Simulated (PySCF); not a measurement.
Gas-phase reaction: 3 SnH2 + 2 SnCl3 = 4 SnHCl + SnH2Cl2

Computed with PySCF and rigid-rotor harmonic-oscillator thermochemistry at 1 bar. † marks an energy on the PBE0/def2-TZVP geometry and frequencies; other levels use their own. CCSD(T) freezes the core. Open shells (unrestricted): SnCl3 (multiplicity 2); the rest are closed-shell singlets. Sn: scalar-relativistic def2 core potential, no spin-orbit coupling. SnH2, SnCl3, SnHCl, SnH2Cl2: computed as isolated molecules; such fragments, hydroxides, amides, oligomers or adducts are transient or little studied in the gas. CCSD(T) isn't extrapolated to the basis-set limit. The harmonic model lacks anharmonicity and excited electronic states, which grow with temperature; levels with a mode under 35 cm⁻¹ are left out. Soft modes under 120 cm⁻¹ make the harmonic entropy rough for SnCl3, SnH2Cl2.

```json
[
 {"level": "BLYP/def2-TZVP†", "ΔE electronic, kJ": "-274", "ΔH°(298 K), kJ": "-268", "ΔS°(298 K), J/K": "19", "ΔG°(1000 K), kJ": "-283"},
 {"level": "CCSD(T)/def2-SVP†", "ΔE electronic, kJ": "-254", "ΔH°(298 K), kJ": "-248", "ΔS°(298 K), J/K": "19", "ΔG°(1000 K), kJ": "-263"},
 {"level": "PBE/def2-SVP", "ΔE electronic, kJ": "-253", "ΔH°(298 K), kJ": "-247", "ΔS°(298 K), J/K": "14", "ΔG°(1000 K), kJ": "-258"},
 {"level": "PBE/def2-TZVP†", "ΔE electronic, kJ": "-269", "ΔH°(298 K), kJ": "-262", "ΔS°(298 K), J/K": "19", "ΔG°(1000 K), kJ": "-278"},
 {"level": "PBE0/def2-QZVP†", "ΔE electronic, kJ": "-274", "ΔH°(298 K), kJ": "-268", "ΔS°(298 K), J/K": "19", "ΔG°(1000 K), kJ": "-283"},
 {"level": "PBE0/def2-TZVP", "ΔE electronic, kJ": "-272", "ΔH°(298 K), kJ": "-266", "ΔS°(298 K), J/K": "19", "ΔG°(1000 K), kJ": "-281"},
 {"level": "r2SCAN/def2-TZVP†", "ΔE electronic, kJ": "-261", "ΔH°(298 K), kJ": "-255", "ΔS°(298 K), J/K": "19", "ΔG°(1000 K), kJ": "-270"},
 {"level": "LDA/def2-TZVP†", "ΔE electronic, kJ": "-277", "ΔH°(298 K), kJ": "-270", "ΔS°(298 K), J/K": "19", "ΔG°(1000 K), kJ": "-286"}
]
```
ΔH° is lowest at LDA/def2-TZVP† and highest at PBE/def2-SVP. No reference value is set beside these.
